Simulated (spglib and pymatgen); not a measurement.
**Zr2Ir: a form to analyse**

A powder of Zr2Ir is cubic.

Simulated powder pattern, Fe Kα, λ = 1.93735 Å (kinematic, ideal powder, no thermal factors, no anomalous dispersion; the 18 strongest lines at most, above 1 %, up to 2θ = 90°):

```
2θ (°)  I/Imax (%)
------  ----------
15.42           12
31.14           34
36.11           15
44.61           20
47.48          100
51.99           44
54.56          7.0
55.40          7.5
61.85          3.0
64.93          7.1
67.19          7.7
70.87          2.8
73.04           18
76.60          3.3
82.21           23
84.28           11
87.73          3.6
89.80          6.5
```

Q: Assign Miller indices and find the cell.

A: With 1/d² = (h² + k² + l²)/a², the values of sin²θ stand in the ratios 3 : 12 : 16 : 24 : 27 : 32 : 35 : 36 : 44 : 48 : 51 : 56 : 59 : 64 : 72 : 75 : 80 : 83. Centring F, a = 12.5028 Å, b = 12.5028 Å, c = 12.5028 Å, α = 90.00°, β = 90.00°, γ = 90.00°. Lines: 15.42° (111), 31.14° (222), 36.11° (400), 44.61° (422), 47.48° (511)+(333), 51.99° (440), 54.56° (531), 55.40° (442), 61.85° (622), 64.93° (444), 67.19° (711)+(551), 70.87° (642), 73.04° (731)+(553), 76.60° (800), 82.21° (660)+(822), 84.28° (555)+(751), 87.73° (840), 89.80° (911)+(753). The structure behind the pattern has space group Fd-3m, origin choice 1 (No. 227); the lines alone need not fix it.

Coordinates from mp-1191706 of the Materials Project (computed, not measured). Worked out with spglib and pymatgen to 0.01 Å.
